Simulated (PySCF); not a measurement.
BeF, SMILES [Be+][F], charge +1.

Geometry: PBE0-D3(BJ)/def2-TZVPD. The spin state was assumed, not searched.

Level of theory: TDA-CAM-B3LYP/def2-TZVPD (PySCF).

Vertical excitations; the highest root listed may be one member of a degenerate set. Isolated molecule, no solvent. State labels are in the subgroup C2v.

Computed excitation energies, oscillator strengths and character:
```
state  symmetry  energy (eV)  λ (nm)      f                                   main pairs
-----  --------  -----------  ------  -----  -------------------------------------------
S1           B2         6.22     199  0.022                   HOMO→LUMO (degenerate set)
S2           B1         6.22     199  0.022                 HOMO−1→LUMO (degenerate set)
S3           A1         7.62     163  0.006                             HOMO−2→LUMO 98 %
S4           A2         9.98     124  0.000         HOMO→LUMO+1 49 %, HOMO−1→LUMO+2 49 %
S5           A2        10.11     123  0.000  HOMO−1→LUMO+2, HOMO→LUMO+1 (degenerate set)
S6           A1        10.11     123  0.000  HOMO−1→LUMO+1, HOMO→LUMO+2 (degenerate set)
S7           B2        11.61     107  0.033               HOMO−2→LUMO+2 (degenerate set)
S8           B1        11.61     107  0.033               HOMO−2→LUMO+1 (degenerate set)
S9           A1        12.66      98  0.293         HOMO→LUMO+2 45 %, HOMO−1→LUMO+1 45 %
S10          B2        13.72      90  0.100                             HOMO→LUMO+3 96 %
T1           B2         6.02     206      0                   HOMO→LUMO (degenerate set)
T2           B1         6.02     206      0                 HOMO−1→LUMO (degenerate set)
T3           A1         7.35     169      0                             HOMO−2→LUMO 98 %
T4           A1         9.37     132      0         HOMO→LUMO+2 48 %, HOMO−1→LUMO+1 48 %
```
Triplets are in the Tamm–Dancoff approximation.
